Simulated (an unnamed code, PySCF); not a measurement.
Isomers of C4H6: 1 is C=CC=C, 2 is C(=CC)=C; one conformer of each (the lowest of an xTB search), B3LYP-D3(BJ)/def2-TZVP minima.
Isomer 1 (charge 0, multiplicity 1):
```tsv
atom	x (Å)	y (Å)	z (Å)
C	-1.8347	-0.1674	0.0359
C	-0.5745	-0.1899	-0.4009
C	0.5745	0.1899	0.4009
C	1.8347	0.1674	-0.0359
H	-2.6613	-0.4594	-0.5976
H	-2.0758	0.1457	1.0452
H	-0.3673	-0.5091	-1.4186
H	0.3673	0.5091	1.4187
H	2.6613	0.4594	0.5976
H	2.0758	-0.1457	-1.0452
```
Isomer 2 (charge 0, multiplicity 1):
```xyz
10

C      2.07257    -0.07731     0.23093
C      0.82198     0.26600     0.12065
C     -0.43042     0.60171     0.00761
C     -1.52861    -0.31670    -0.45511
H      2.76568     0.03649    -0.59550
H      2.46766    -0.48727     1.15405
H     -0.71342     1.61983     0.26443
H     -2.29965    -0.41549     0.31347
H     -2.01408     0.08119    -1.35011
H     -1.14172    -1.30847    -0.68482
```

No zero-point or thermal terms.

Programs: the unnamed code with Gaussian orbitals; PySCF for the dispersion terms.

**Question.** Predict the electronic energy of isomer 2 less that of isomer 1 from PBE-D3(BJ)/def2-TZVPP.

**Answer.** 10.3 kcal/mol
